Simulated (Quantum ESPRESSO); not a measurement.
```yaml
crystal:
  lattice:
    - [3.19069, -3.18863, 0.00000]
    - [3.19069, 3.18863, 0.00000]
    - [-0.00812, 0.00000, 4.50861]
  atoms:
    - { symbol: Ca, position: [0.50094, 0.50094, 0.48738] }
    - { symbol: Tl, position: [0.00823, 0.00823, 0.99386] }
    - { symbol: F, position: [0.49850, 0.00042, 0.48310] }
    - { symbol: F, position: [0.00042, 0.49850, 0.48310] }
    - { symbol: F, position: [0.48850, 0.48850, 0.98695] }
```
The geometry is a computed Materials Project entry, not a measured one. It is CaTlF3 in Cm; whether this form has been observed was not checked. Stability against distortions was not tested.

A lattice sum over point charges, one formal value an element (Ca +2, Tl +1, F -1), with no Sternheimer factor, costs far less than a self-consistent run. Taken along the main axis of each site's self-consistent tensor, it gives:

| site | V along that axis, point charges (a.u.) |
|---|---|
| Tl (atom 2) | 0.000 |
| F1 (atoms 3, 4) | 0.069 |
| F2 (atom 5) | 0.069 |

Task: How do the values of a PBE PAW density (pw.x of a modified build of Quantum ESPRESSO, JTH datasets) with the all-electron reconstruction of Petrilli and co-workers compare?

Result: 
```tsv
site	Vzz, PAW (a.u.)	PAW over point charges
Tl	-0.034	–
F1	0.032	0.5
F2	0.030	0.4
```
  Cores are frozen. Against all-electron runs on small test molecules, this scheme's |Vzz| missed by −6 to +4 % (−29 % in KF) on F. Tl had no test against all-electron runs. Spin–orbit coupling is left out, a limit on Tl.
